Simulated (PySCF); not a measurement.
Members of the series nitrenes, diatomics and small unsaturated species; each row names its spin state. Gas-phase values, no solvent. One relaxed conformer stands for each flexible species; it need not be the lowest. Strings in code marks are SMILES.

A: multiplicity 3 (`[GaH]` (excited triplet))
B: multiplicity 3 (`[C]=C` (excited triplet))
C: multiplicity 3 (`[Si]=[SiH2]` (excited triplet))
D: multiplicity 3 (`[NH]` (lower triplet))
E: multiplicity 3 (`[Al][Cl]` (excited triplet))

Q: Put the candidates in order of highest occupied spin orbital, lowest first, for PBE-D3(BJ)/def2-TZVP // B3LYP-D3(BJ)/def2-TZVP (PySCF).

A: D (-7.82 eV), B (-5.03 eV), C (-4.59 eV), E (-3.33 eV), A (-3.25 eV)
